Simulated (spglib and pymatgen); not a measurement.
Sr₃LiIrO₆: one structure

Data:

```cif
data_Ir2Li2O12Sr6
_chemical_formula_sum 'Li2 Sr6 Ir2 O12'
_space_group_name_H-M_alt 'P 1'
_space_group_IT_number 1
_cell_length_a 6.75299
_cell_length_b 6.75299
_cell_length_c 6.75299
_cell_angle_alpha 92.191
_cell_angle_beta 92.191
_cell_angle_gamma 92.191
loop_
_space_group_symop_operation_xyz
  'x, y, z'
loop_
_atom_site_label
_atom_site_type_symbol
_atom_site_fract_x
_atom_site_fract_y
_atom_site_fract_z
_atom_site_occupancy
Li1 Li 0.75000 0.75000 0.75000 1
Li2 Li 0.25000 0.25000 0.25000 1
Sr1 Sr 0.10825 0.75000 0.39175 1
Sr2 Sr 0.89175 0.25000 0.60825 1
Sr3 Sr 0.39175 0.10825 0.75000 1
Sr4 Sr 0.60825 0.89175 0.25000 1
Sr5 Sr 0.75000 0.39176 0.10825 1
Sr6 Sr 0.25000 0.60824 0.89175 1
Ir1 Ir 0.50000 0.50000 0.50000 1
Ir2 Ir 0.00000 0.00000 0.00000 1
O1 O 0.95279 0.08442 0.28135 1
O2 O 0.04721 0.91558 0.71865 1
O3 O 0.28135 0.95279 0.08442 1
O4 O 0.71865 0.04721 0.91558 1
O5 O 0.08442 0.28135 0.95279 1
O6 O 0.91558 0.71865 0.04721 1
O7 O 0.21865 0.41558 0.54721 1
O8 O 0.78135 0.58442 0.45279 1
O9 O 0.41558 0.54721 0.21865 1
O10 O 0.58442 0.45279 0.78135 1
O11 O 0.54721 0.21865 0.41558 1
O12 O 0.45279 0.78135 0.58442 1
```

Question: Find the space group, the conventional cell and the occupied Wyckoff positions.

Answer: Trigonal, point group -3m, Pearson symbol hR22; the primitive cell holds 22 atoms. Sites, in one of the equivalent choices of origin:

Space group R-3c, hexagonal axes (No. 167); a = b = 9.731 Å, c = 11.240 Å, α = β = 90.00°, γ = 120.00°

```tsv
atom	site	symmetry	x	y	z
Li	6a	32	0.0000	0.0000	0.2500
Sr	18e	.2	0.3582	0.3582	0.7500
Ir	6b	-3.	0.0000	0.0000	0.0000
O	36f	1	0.1752	0.0218	0.1062
```

Structure: Materials Project mp-6071, relaxed with DFT. (spglib and pymatgen; tolerance 0.01 Å.)
